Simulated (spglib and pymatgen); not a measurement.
Space group Pm-3n (No. 223); a = b = c = 6.6967 Å, α = β = γ = 90.00°

| atom | site | symmetry | x | y | z |
|---|---|---|---|---|---|
| Na | 2a | m-3. | 0.0000 | 0.0000 | 0.0000 |
| Na | 6c | -4m.2 | 0.0000 | 0.5000 | 0.2500 |

The cell is strained by -2 % along [110]; perpendicular directions and fractional coordinates are kept.

### Question
Give the symmetry of the changed crystal and its independent sites.

### Answer
Orthorhombic, point group mmm (order 8, from 48), Pearson symbol oS16. Sites in one of the equivalent settings:

Space group Cccm (No. 66); a = 9.2811 Å, b = 9.4705 Å, c = 6.6967 Å, α = 90.00°, β = 90.00°, γ = 90.00°

| atom | site | symmetry | x | y | z |
|---|---|---|---|---|---|
| Na | 4e | ..2/m | 0.2500 | 0.2500 | 0.0000 |
| Na | 8l | ..m | 0.1250 | 0.1250 | 0.5000 |
| Na | 4b | 222 | 0.0000 | 0.5000 | 0.2500 |

Coordinates from mp-1186040 of the Materials Project (computed, not measured). Analysis: spglib and pymatgen, 0.01 Å.
